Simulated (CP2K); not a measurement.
Sensitivity of a calculation on BaSnO3 (Pm-3m, 5 atoms in the cell) to its settings

```yaml
crystal:
  lattice:
    - [4.05563, 0.00000, 0.00000]
    - [0.00000, 4.05563, 0.00000]
    - [0.00000, 0.00000, 4.05563]
  atoms:
    - { symbol: Ba, position: [0.50000, 0.50000, 0.50000] }
    - { symbol: Sn, position: [0.00000, 0.00000, 0.00000] }
    - { symbol: O, position: [0.00000, 0.50000, 0.00000] }
    - { symbol: O, position: [0.50000, 0.00000, 0.00000] }
    - { symbol: O, position: [0.00000, 0.00000, 0.50000] }
```

Base run A: CP2K with LDA (Pade form), GPW, DZVP-MOLOPT-SR-GTH basis, GTH-PADE potentials (GTH_POTENTIALS), self-consistent single point.

Its settings: CUTOFF = 500 Ry; REL_CUTOFF = 50 Ry; SMEAR/METHOD = GAUSSIAN; SIGMA = 0.05 eV; KPOINTS/SCHEME = MONKHORST-PACK 4 4 4; GAMMA_CENTERED = T; XC_FUNCTIONAL = PADE; Ba/BASIS_SET = DZVP-MOLOPT-SR-GTH-q10; Ba/POTENTIAL = GTH-PADE-q10; Sn/BASIS_SET = DZVP-MOLOPT-SR-GTH-q4; Sn/POTENTIAL = GTH-PADE-q4; O/BASIS_SET = DZVP-MOLOPT-SR-GTH-q6; O/POTENTIAL = GTH-PADE-q6; METHOD = GPW; EPS_DEFAULT = 1e-10; NGRIDS = 5; SCF_GUESS = ATOMIC; EPS_SCF = 1e-06; MAX_SCF = 100; ADDED_MOS = 6.

The starting cell comes from a database of computed structures (which also holds hypothetical and non-ambient phases and stackings), without a prior relaxation at this level. Its lattice was rescaled by a random factor within 2.5 % of one. Values carry the incompleteness of an atom-centred basis. In the base run, with a pressure of about 4 GPa the cell is away from its equilibrium volume at this level.

ΔF is the free energy per atom less that of run A. A dash stands where there is no value to compare (another energy zero or no entropy term, no result, no spin, no clean gap, or a mesh too coarse for one). Total energies depend on the potentials, the functional and any Hubbard or dispersion term, so they are compared only between runs that share all of them.

Run A gave: pressure (GPa) 4.13; valence electrons 32; basis size 66; ending converged.

Runs:
- B: EPS_SCF: 1e-06 → 1e-08
- C: SIGMA: 0.05 eV → 0.5 eV
- D: 1 x 2 x 1 supercell, mesh divided to match; ADDED_MOS: 6 → 11; KPOINTS/SCHEME: MONKHORST-PACK 4 4 4 → MONKHORST-PACK 4 2 4
- E: ADDED_MOS: 6 → 8
- F: FULL_GRID: default → T
- G: MIXING/METHOD: BROYDEN_MIXING → MULTISECANT_MIXING
- H: CHOLESKY: default → INVERSE
- I: ADDED_MOS: 6 → 5; Ba/BASIS_SET: DZVP-MOLOPT-SR-GTH-q10 → SZV-MOLOPT-SR-GTH-q10; Sn/BASIS_SET: DZVP-MOLOPT-SR-GTH-q4 → SZV-MOLOPT-SR-GTH-q4; O/BASIS_SET: DZVP-MOLOPT-SR-GTH-q6 → SZV-MOLOPT-SR-GTH-q6
- J: MIXING/ALPHA: 0.4 → 0.05

Task: What does run I change against A?

Result: The free energy rises by 1.97 eV/atom, the pressure goes from 4.13 to 22.41 GPa and no clean gap remains on the mesh (levels overlap or are partly filled), against 0.99 eV before.

Task: What does run C change against A?

Result: The free energy hardly moves (within 1 meV/atom) and the pressure goes from 4.13 to 4.33 GPa.

| run | ΔF (meV/atom) | pressure (GPa) | valence electrons | basis size | ending |
|---|---|---|---|---|---|
| A | 0.00 | 4.13 | 32 | 66 | converged |
| B | 0.00 | 4.13 | 32 | 66 | converged |
| C | -0.44 | 4.33 | 32 | 66 | converged |
| D | 0.00 | 4.13 | 64 | 132 | converged |
| E | 0.00 | 4.13 | 32 | 66 | converged |
| F | 0.00 | 4.13 | 32 | 66 | converged |
| G | – | – | 32 | 66 | not converged |
| H | 0.00 | 4.13 | 32 | 66 | converged |
| I | 1965.5 | 22.41 | 32 | 21 | converged |
| J | 0.00 | 4.13 | 32 | 66 | converged |
